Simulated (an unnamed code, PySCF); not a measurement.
Ligand exchange on a metal centre used in film growth or etching (Zr F-OH). Gas-phase values, no solvent. One relaxed conformer stands for each flexible species; it need not be the lowest.

Quantity: redistribution energy (mixed species minus the weighted end members), in kcal/mol.

Level 1: TPSSh-D3(BJ)/def2-TZVP // r2SCAN-D4/def2-SVP (PySCF)
Level 2: PBE/6-31G* (LANL2DZ on Zr) // r2SCAN-D4/def2-SVP (PySCF)
Level 3: SVWN5/6-31G* (LANL2DZ on Zr) // r2SCAN-D4/def2-SVP (PySCF)
Level 4: HF/def2-TZVPP // r2SCAN-D4/def2-SVP (unnamed code)

| species | level 1 | level 2 | level 3 | level 4 |
|---|---|---|---|---|
| 2 of 4 F replaced by OH: [Zr(F)2(OH)2] | -2.71 | -2.96 | … | -2.85 |
| 1 of 4 F replaced by OH: [Zr(F)3(OH)] | -1.99 | -2.05 | -2.18 | … |
| 3 of 4 F replaced by OH: [Zr(F)(OH)3] | -2.05 | -2.31 | -2.39 | … |

**Question.** Fill in the missing entries.

**Answer.** 
- 2 of 4 F replaced by OH: [Zr(F)2(OH)2], level 3: -3.08
- 1 of 4 F replaced by OH: [Zr(F)3(OH)], level 4: -2.16
- 3 of 4 F replaced by OH: [Zr(F)(OH)3], level 4: -2.11
